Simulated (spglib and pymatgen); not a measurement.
**La(FeP)$_{2}$ structure problem**

A powder of La(FeP)₂ is tetragonal.

Simulated powder pattern, Cu Kα, λ = 1.54184 Å (kinematic, ideal powder, no thermal factors, no anomalous dispersion; the 18 strongest lines at most, above 1 %, up to 2θ = 90°):

```tsv
2θ (°)	I/Imax (%)
24.87	50
32.50	29
33.47	7.4
34.01	90
37.35	100
47.75	15
48.07	43
54.86	12
59.23	19
60.18	33
61.20	38
70.08	9.8
70.34	13
79.64	7.9
80.47	7.3
82.44	18
82.86	5.7
87.60	11
```

Index the lines and give the lattice centring and cell parameters.

Centring I, a = 3.7858 Å, b = 3.7858 Å, c = 11.0200 Å, α = 90.00°, β = 90.00°, γ = 90.00°. Lines: 24.87° (101), 32.50° (004), 33.47° (110), 34.01° (103), 37.35° (112), 47.75° (105), 48.07° (200), 54.86° (211), 59.23° (204), 60.18° (213), 61.20° (116), 70.08° (215), 70.34° (220), 79.64° (224), 80.47° (303), 82.44° (312), 82.86° (109), 87.60° (208). The structure behind the pattern has space group I4/mmm (No. 139); the lines alone need not fix it.

Structure: Materials Project mp-6956, relaxed with DFT. Analysis: spglib and pymatgen, 0.01 Å.
